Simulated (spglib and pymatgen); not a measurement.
## Ba₂TeP₂O₉ structure problem

Consider the following.

```
Ba2TeP2O9
1.0
    7.06439     0.00000     0.00000
    1.88471     7.27528     0.00000
    1.56722     1.71989     8.73497
Ba Te P O
4 2 4 18
Direct
  0.63060   0.19500   0.58270
  0.36940   0.80500   0.41730
  0.89700   0.61670   0.75700
  0.10300   0.38330   0.24300
  0.35590   0.88680   0.95440
  0.64410   0.11320   0.04560
  0.13460   0.12050   0.64850
  0.86540   0.87950   0.35150
  0.37640   0.52140   0.81650
  0.62360   0.47860   0.18350
  0.27700   0.14760   0.49720
  0.72300   0.85240   0.50280
  0.37890   0.07130   0.10230
  0.62110   0.92870   0.89770
  0.19860   0.53030   0.93870
  0.80140   0.46970   0.06130
  0.06520   0.93620   0.67610
  0.93480   0.06380   0.32390
  0.72900   0.88990   0.22070
  0.27100   0.11010   0.77930
  0.03860   0.70880   0.34730
  0.96140   0.29120   0.65270
  0.53180   0.29870   0.19810
  0.46820   0.70130   0.80190
  0.55060   0.34900   0.85550
  0.44940   0.65100   0.14450
  0.67070   0.47730   0.34340
  0.32930   0.52270   0.65660
```

**Question.** Reduce this cell to its standard setting and name the space group.

**Answer.** Triclinic, point group -1, Pearson symbol aP28; the primitive cell holds 28 atoms. Sites, in one of the equivalent choices of origin:

Space group P-1 (No. 2); a = 7.064 Å, b = 7.515 Å, c = 9.040 Å, α = 76.84°, β = 80.02°, γ = 75.48°

| atom | site | symmetry | x | y | z |
|---|---|---|---|---|---|
| Ba | 2i | 1 | 0.6306 | 0.1950 | 0.5827 |
| Ba | 2i | 1 | 0.1030 | 0.3833 | 0.2430 |
| Te | 2i | 1 | 0.6441 | 0.1132 | 0.0456 |
| P | 2i | 1 | 0.1346 | 0.1205 | 0.6485 |
| P | 2i | 1 | 0.6236 | 0.4786 | 0.1835 |
| O | 2i | 1 | 0.2770 | 0.1476 | 0.4972 |
| O | 2i | 1 | 0.3789 | 0.0713 | 0.1023 |
| O | 2i | 1 | 0.8014 | 0.4697 | 0.0613 |
| O | 2i | 1 | 0.9348 | 0.0638 | 0.3239 |
| O | 2i | 1 | 0.2710 | 0.1101 | 0.7793 |
| O | 2i | 1 | 0.0386 | 0.7088 | 0.3473 |
| O | 2i | 1 | 0.5318 | 0.2987 | 0.1981 |
| O | 2i | 1 | 0.4494 | 0.6510 | 0.1445 |
| O | 2i | 1 | 0.6707 | 0.4773 | 0.3434 |

The structure is the DFT-relaxed one (GGA, GGA+U or r2SCAN) of Materials Project entry mp-560742. Worked out with spglib and pymatgen to 0.01 Å.
